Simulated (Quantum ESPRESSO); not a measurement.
An isovalent swap in KCaF₃: field gradients

Host, cell and atoms relaxed with PBE and no dispersion term (field gradients by the PAW reconstruction of the field gradient on a scalar-relativistic PBE ground state (a modified build of Quantum ESPRESSO, JTH datasets), 22.5 Ha, k-mesh 5×5×5 through Γ):

| site | site symmetry | Vzz (10²¹ V/m²) | η_Q | ∣C_Q∣ (MHz) |
|---|---|---|---|---|
| K (atom 1) | m-3m | 0 | – | 0 (³⁹K) |
| Ca (atom 2) | m-3m | 0 | – | 0 (⁴³Ca) |
| F (atoms 3, 4, 5) | 4/mmm | 0.55 | 0.00 | – |

Its cell: a = 4.4801 Å, b = 4.4801 Å, c = 4.4801 Å, α = 90.00°, β = 90.00°, γ = 90.00°.

Changed cell (atom 3 is the new one; 25 Ha, k-mesh 5×5×5 through Γ):

```xyz
5
Lattice="4.4724 0.0000 0.0000 0.0000 5.4939 0.0000 0.0000 0.0000 4.4724" Properties=species:S:1:pos:R:3 pbc="T T T"
K      2.2362     2.7469     2.2362
Ca     0.0000     0.0000     0.0000
Cl     0.0000     2.7469     0.0000
F      2.2362     0.0000     0.0000
F      0.0000     0.0000     2.2362
```
The cell was made here from a computed Materials Project entry: one of 3 F replaced by Cl, cell and atoms relaxed (PBE without dispersion, pw.x of Quantum ESPRESSO, symmetry kept). The parent is KCaF3 in Pm-3m; whether this form has been observed was not checked. The swapped cell is a model, not a known phase. Stability against distortions was not tested.

Quadrupole moments taken as inputs (sizes, barn, from the tables of PySCF and pymatgen): ³⁹K 0.0585, ⁴³Ca 0.0408, ³⁵Cl 0.0817.

Principal values are ordered |Vxx| ≤ |Vyy| ≤ |Vzz|, η = (Vxx − Vyy)/Vzz, and C_Q = eQVzz/h is given by its size. Cores are frozen. Against all-electron runs on small test molecules, this scheme's |Vzz| missed by +10 % on K, −3 to −9 % on Cl, −6 to +4 % (−29 % in KF) on F. Ca had no test against all-electron runs.

What do the sites of the changed cell show?


```csv
site,distance to atom 3 (Å),Vzz (10²¹ V/m²),η_Q,∣C_Q∣ (MHz)
K (atom 1),3.16,1.31,0.00,1.85
Ca (atom 2),2.75,5.08,0.00,5.01
Cl (atom 3),–,1.69,0.00,3.35
"F (atoms 4, 5)",3.54,-1.66,0.59,–
```
The swap repeats in every cell, so this is an ordered compound and not a dilute impurity.
